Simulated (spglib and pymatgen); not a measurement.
## YCo$_{2}$B$_{2}$C structure problem

An unreduced description of a crystal follows.

```
CELL_PARAMETERS angstrom
      1.41981    -2.18046     2.39692
     -1.41318    -4.57634    -5.93672
      3.91225     0.22667     3.11028
ATOMIC_POSITIONS crystal
  B  0.22232 0.02835 0.62885
  B  0.64044 0.61023 0.50167
  C  0.93138 0.31929 0.06526
  Co 0.93138 0.81929 0.31526
  Co 0.93138 0.81929 0.81526
  Y  0.93138 0.31929 0.56526
```

**Question.** Determine the space group and list the independent atoms.

**Answer.** Tetragonal, point group 4/mmm, Pearson symbol tI12; the primitive cell holds 6 atoms. Sites, in one of the equivalent choices of origin:

Space group I4/mmm (No. 139); a = b = 3.538 Å, c = 10.372 Å, α = β = γ = 90.00°

| atom | site | symmetry | x | y | z |
|---|---|---|---|---|---|
| Y | 2b | 4/mmm | 0.0000 | 0.0000 | 0.5000 |
| Co | 4d | -4m2 | 0.0000 | 0.5000 | 0.2500 |
| B | 4e | 4mm | 0.0000 | 0.0000 | 0.1455 |
| C | 2a | 4/mmm | 0.0000 | 0.0000 | 0.0000 |

Coordinates from mp-1025070 of the Materials Project (computed, not measured). (spglib and pymatgen; tolerance 0.01 Å.)
